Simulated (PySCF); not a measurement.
Gas-phase reaction: 2 CH2Cl2 + C3H6 (cyclic) ⇌ CCl4 + C4H10 (isobutane)

Energies from PySCF, thermal terms from the rigid-rotor harmonic-oscillator model, ideal gas at 1 bar. 'Table' is the NASA 1993 thermochemical table (part measured, part estimated). † marks an energy on the PBE0/def2-TZVP geometry and frequencies; other levels use their own. MP2 freezes the core. 6-31G* has spherical d functions here. All species are closed-shell singlets. B3LYP is the form with VWN-RPA correlation. MP2 isn't extrapolated to the basis-set limit.

Levels: a) B3LYP/6-31G*; b) MP2/def2-TZVPP†; c) HF/6-31G*.

Question: Order the levels by the distance of their ΔH°(298 K) from the table for this reaction, closest first.

Answer: b (-6 kJ), a (+28 kJ), c (+55 kJ)

The table gives -93 kJ. The order holds for this reaction alone, and for the 1993 entries, some of which have been revised since.
